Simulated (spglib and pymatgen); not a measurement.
Space group Imm2 (No. 44); a = 3.673 Å, b = 11.141 Å, c = 5.346 Å, α = β = γ = 90.00°

| atom | site | symmetry | x | y | z |
|---|---|---|---|---|---|
| Ga | 4d | m.. | 0.0000 | 0.1591 | 0.0074 |
| S | 4d | m.. | 0.0000 | 0.3343 | 0.2417 |
| S | 2a | mm2 | 0.0000 | 0.0000 | 0.2518 |

How many optical modes are there at Γ, of which symmetry, and which show in IR and Raman spectra?

Point group mm2, 5 atoms in the primitive cell, 15 modes. Γ = 5A1 + 2A2 + 3B1 + 5B2. Acoustic: A1 + B1 + B2. IR active: 4A1 + 2B1 + 4B2. Raman active: 4A1 + 2A2 + 2B1 + 4B2. Silent: none. (Labels as in phonopy's character tables, standard setting.)

Coordinates from mp-1224796 of the Materials Project (computed, not measured). (spglib and pymatgen; tolerance 0.01 Å.)
